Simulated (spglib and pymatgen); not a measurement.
```cif
data_Au4Ce2Ge4
_chemical_formula_sum 'Ce2 Ge4 Au4'
_space_group_name_H-M_alt 'I4/mmm'
_space_group_IT_number 139
_space_group_name_Hall '-I 4 2'
_cell_length_a 4.44774
_cell_length_b 4.44774
_cell_length_c 10.39563
_cell_angle_alpha 90.000
_cell_angle_beta 90.000
_cell_angle_gamma 90.000
loop_
_atom_site_label
_atom_site_type_symbol
_atom_site_symmetry_multiplicity
_atom_site_Wyckoff_symbol
_atom_site_fract_x
_atom_site_fract_y
_atom_site_fract_z
_atom_site_occupancy
Ce1 Ce 2 a 0.00000 0.00000 0.00000 1
Ge1 Ge 4 e 0.00000 0.00000 0.38248 1
Au1 Au 4 d 0.00000 0.50000 0.25000 1
```

Problem. Decompose the zone-centre vibrations into irreducible representations and say which are IR or Raman active.

Solution. Point group 4/mmm, 5 atoms in the primitive cell, 15 modes. Γ = A1g + B1g + 2Eg + 3A2u + 3Eu. Acoustic: A2u + Eu. IR active: 2A2u + 2Eu. Raman active: A1g + B1g + 2Eg. Silent: none. (Labels as in phonopy's character tables, standard setting.)

Problem. State what symmetry allows for the dielectric, piezoelectric and elastic tensors.

Solution. 
- Point group = 4/mmm
- Centre of inversion = yes
- Chiral (Sohncke) group = no
- Spontaneous polarisation = forbidden
- Dielectric tensor = 2 independent; non-zero ε11, ε22, ε33
- Piezoelectric tensor = all zero
- Elastic tensor = 6 independent; non-zero C11, C12, C13, C22, C23, C33, C44, C55, C66

(Cartesian frame: a along x, b in the xy plane; Voigt indices.)

Structure: Materials Project mp-1068908, relaxed with DFT. (spglib and pymatgen; tolerance 0.01 Å.)
